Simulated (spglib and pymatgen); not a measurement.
Simulated powder pattern, Cu Kα1, λ = 1.54056 Å (kinematic, ideal powder, no thermal factors, no anomalous dispersion; the 14 strongest lines at most, above 1 %, up to 2θ = 90°):

```
2θ (°)  I/Imax (%)
------  ----------
6.75            11
21.94          9.7
27.25          9.3
30.84           20
31.61           20
32.40          100
33.82           15
37.24           61
44.18           55
55.85           40
58.76           28
62.13          8.8
64.26           16
76.68           12
```

### Question
Pick the candidate that matches the pattern.
A. Sr3Sc2Cu2S2O5, I4/mmm (No. 139), a = b = 4.0963 Å, c = 26.1584 Å, α = β = γ = 90.00°
B. Sr2GaCuSO3, P4/nmm, origin choice 1 (No. 129), a = b = 3.9032 Å, c = 15.8384 Å, α = β = γ = 90.00°
C. Sr3Fe2Cu2S2O5, I4/mmm (No. 139), a = b = 3.9652 Å, c = 26.6583 Å, α = β = γ = 90.00°
D. Sr2FeCuSO3, P4/nmm, origin choice 1 (No. 129), a = b = 3.9519 Å, c = 15.7504 Å, α = β = γ = 90.00°

### Answer
A, Sr3Sc2Cu2S2O5, I4/mmm (No. 139), a = b = 4.0963 Å, c = 26.1584 Å, α = β = γ = 90.00°

Other candidates: Sr2FeCuSO3, DFT-relaxed, Materials Project mp-505312; Sr3Fe2Cu2S2O5, DFT-relaxed, Materials Project mp-505310; Sr2GaCuSO3, DFT-relaxed, Materials Project mp-9425.

The structure is the DFT-relaxed one (GGA, GGA+U or r2SCAN) of Materials Project entry mp-15900. Analysis: spglib and pymatgen, 0.01 Å.
